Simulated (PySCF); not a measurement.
Gas-phase reaction: 2 CH₃SiH₃ + 2 C₃H₄ (propyne) ⇌ 2 (CH₃)₂Si + C₄H₈ (cyclic)

Method: PySCF energies (xtb for GFN2) plus ideal-gas RRHO corrections (1 bar). † marks an energy on the PBE0/def2-TZVP geometry and frequencies; other levels use their own. MP2 freezes the core. All species are closed-shell singlets. No R ln 2 is added for the mirror-image form of (CH₃)₂Si. (CH₃)₂Si: computed as isolated molecules; such fragments, hydroxides, amides, oligomers or adducts are transient or little studied in the gas. MP2 isn't extrapolated to the basis-set limit; its ΔH°(298 K) is 14.0 kJ in def2-SVP and 15.6 kJ in def2-TZVPP. The harmonic model lacks anharmonicity and excited electronic states, which grow with temperature; levels with a mode under 35 cm⁻¹ are left out. Internal rotation in CH₃SiH₃, (CH₃)₂Si is treated as a harmonic vibration of one conformer, which makes the entropy rough.

```json
[
 {"level": "BLYP/def2-TZVP†", "ΔE electronic, kJ": "7", "ΔH°(298 K), kJ": "54", "ΔS°(298 K), J/K": "-147", "ΔG°(1200 K), kJ": "237"},
 {"level": "GFN2-xTB", "ΔE electronic, kJ": "-21", "ΔH°(298 K), kJ": "37", "ΔS°(298 K), J/K": "-135", "ΔG°(1200 K), kJ": "217"},
 {"level": "M06-2X/def2-TZVP†", "ΔE electronic, kJ": "-62", "ΔH°(298 K), kJ": "-16", "ΔS°(298 K), J/K": "-147", "ΔG°(1200 K), kJ": "168"},
 {"level": "MP2/def2-TZVPP†", "ΔE electronic, kJ": "-31", "ΔH°(298 K), kJ": "16", "ΔS°(298 K), J/K": "-147", "ΔG°(1200 K), kJ": "199"},
 {"level": "PBE/def2-TZVP†", "ΔE electronic, kJ": "-70", "ΔH°(298 K), kJ": "-24", "ΔS°(298 K), J/K": "-147", "ΔG°(1200 K), kJ": "159"},
 {"level": "PBE0/def2-QZVP†", "ΔE electronic, kJ": "-85", "ΔH°(298 K), kJ": "-39", "ΔS°(298 K), J/K": "-147", "ΔG°(1200 K), kJ": "144"},
 {"level": "PBE0/def2-SVP†", "ΔE electronic, kJ": "-108", "ΔH°(298 K), kJ": "-62", "ΔS°(298 K), J/K": "-147", "ΔG°(1200 K), kJ": "122"},
 {"level": "r2SCAN/def2-TZVP†", "ΔE electronic, kJ": "-45", "ΔH°(298 K), kJ": "2", "ΔS°(298 K), J/K": "-147", "ΔG°(1200 K), kJ": "185"},
 {"level": "LDA/def2-TZVP†", "ΔE electronic, kJ": "-138", "ΔH°(298 K), kJ": "-92", "ΔS°(298 K), J/K": "-147", "ΔG°(1200 K), kJ": "91"}
]
```
ΔH° is lowest at LDA/def2-TZVP† and highest at BLYP/def2-TZVP†. No reference value is set beside these.
